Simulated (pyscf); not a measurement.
Optimised with ωB97X-D3(BJ)/def2-SVP in PySCF. Correlated levels are frozen-core, on RHF or UHF. ΔMP2 is the change of the MP2 total energy from the triple- to the quadruple-zeta basis.

SMILES: [AlH2][O][GeH3]
```xyz
8

Al    -1.5619     1.1684    -0.4541
O     -0.6995    -0.2897    -0.5720
Ge    -0.4868    -1.9548    -0.0254
H     -1.1170     2.3657    -1.3842
H     -2.7648     1.2694     0.5733
H     -1.4716    -2.2375     1.1249
H      0.9624    -2.1139     0.4588
H     -0.7701    -2.8871    -1.2136
```
Charge 0, spin multiplicity 1.

Problem. What is the homolytic dissociation enthalpy (298 K, CCSD(T)/def2-TZVPP + ΔMP2(QZVPP)) of the Al–O bond of H₂Al–O–GeH₃, to AlH₂• + •O–GeH₃?

Solution. Al–O to AlH₂• + •O–GeH₃: 5.78 eV. The radicals are drawn with the spin at the cut bond; how far it spreads was not checked. •O–GeH₃ lies 1.43 eV over its isomer HO–GeH₂• (electronic energy, ωB97M-D3(BJ)). The CCSD(T) − MP2 part came from the unnamed code, without density fitting, on the same reference. The frozen core leaves the outer d or s,p core shells of the metals and heavy elements correlated in the MP2 and CC values, and def2-TZVPP describes them poorly, which can shift differences by a few kcal/mol. Elements up to Kr have no core potential and no relativistic terms here.
